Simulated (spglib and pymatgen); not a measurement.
Space group P-43m (No. 215); a = 5.760 Å, b = 5.760 Å, c = 5.760 Å, α = 90.00°, β = 90.00°, γ = 90.00°

| atom | site | symmetry | x | y | z |
|---|---|---|---|---|---|
| Zn | 1a | -43m | 0.0000 | 0.0000 | 0.0000 |
| Cd | 3c | -42.m | 0.0000 | 0.5000 | 0.5000 |
| S | 4e | .3m | 0.2364 | 0.2364 | 0.2364 |

List all atoms of the conventional cell.

8 atoms, in fractional coordinates:

| atom | x | y | z |
|---|---|---|---|
| Zn | 0.0000 | 0.0000 | 0.0000 |
| Cd | 0.0000 | 0.5000 | 0.5000 |
| Cd | 0.5000 | 0.0000 | 0.5000 |
| Cd | 0.5000 | 0.5000 | 0.0000 |
| S | 0.2364 | 0.2364 | 0.2364 |
| S | 0.2364 | 0.7636 | 0.7636 |
| S | 0.7636 | 0.2364 | 0.7636 |
| S | 0.7636 | 0.7636 | 0.2364 |

Structure: Materials Project mp-1078780, relaxed with DFT. Analysis: spglib and pymatgen, 0.01 Å.
